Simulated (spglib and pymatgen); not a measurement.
```cif
data_K2Mn2Te4
_chemical_formula_sum 'K2 Mn2 Te4'
_space_group_name_H-M_alt 'I-4m2'
_space_group_IT_number 119
_space_group_name_Hall 'I -4 -2'
_cell_length_a 4.34197
_cell_length_b 4.34197
_cell_length_c 14.28986
_cell_angle_alpha 90.000
_cell_angle_beta 90.000
_cell_angle_gamma 90.000
loop_
_atom_site_label
_atom_site_type_symbol
_atom_site_symmetry_multiplicity
_atom_site_Wyckoff_symbol
_atom_site_fract_x
_atom_site_fract_y
_atom_site_fract_z
_atom_site_occupancy
K1 K 2 a 0.00000 0.00000 0.00000 1
Mn1 Mn 2 c 0.00000 0.50000 0.25000 1
Te1 Te 4 e 0.00000 0.00000 0.35545 1
```

**Question.** Decompose the zone-centre vibrations into irreducible representations and say which are IR or Raman active.

**Answer.** Point group -42m, 4 atoms in the primitive cell, 12 modes. Γ = A1 + 3B2 + 4E. Acoustic: B2 + E. IR active: 2B2 + 3E. Raman active: A1 + 2B2 + 3E. Silent: none. (Labels as in phonopy's character tables, standard setting.)

Coordinates from mp-10286 of the Materials Project (computed, not measured). Analysis: spglib and pymatgen, 0.01 Å.
